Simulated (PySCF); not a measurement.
Gas-phase reaction: GeH4 + 2 GeHCl3 → 3 GeH2Cl2

Energies from PySCF, thermal terms from the rigid-rotor harmonic-oscillator model, ideal gas at 1 bar. † marks an energy on the PBE0/def2-TZVP geometry and frequencies. MP2 freezes the core. All species are closed-shell singlets. Ge: all electrons, no relativistic terms. MP2 isn't extrapolated to the basis-set limit; its ΔH°(298 K) is 10.1 kJ in def2-SVP and 3.7 kJ in def2-TZVPP. The harmonic model lacks anharmonicity and excited electronic states, which grow with temperature; levels with a mode under 35 cm⁻¹ are left out.

ΔH° and ΔS° at 298 K: HF/def2-TZVP† -14 kJ, 26 J/K; MP2/def2-SVP† 10 kJ, 26 J/K; MP2/def2-TZVPP† 4 kJ, 26 J/K.

### Question
With the heat capacities included, give log10 K (1 bar) at 1000, 1400, 1800, 2000, 2500 K from HF/def2-TZVP†, MP2/def2-SVP†, MP2/def2-TZVPP†.

### Answer
| T (K) | HF/def2-TZVP† | MP2/def2-SVP† | MP2/def2-TZVPP† |
|---|---|---|---|
| 1000 | 2.0 | 0.8 | 1.1 |
| 1400 | 1.8 | 0.9 | 1.1 |
| 1800 | 1.7 | 1.0 | 1.1 |
| 2000 | 1.6 | 1.0 | 1.2 |
| 2500 | 1.5 | 1.0 | 1.2 |
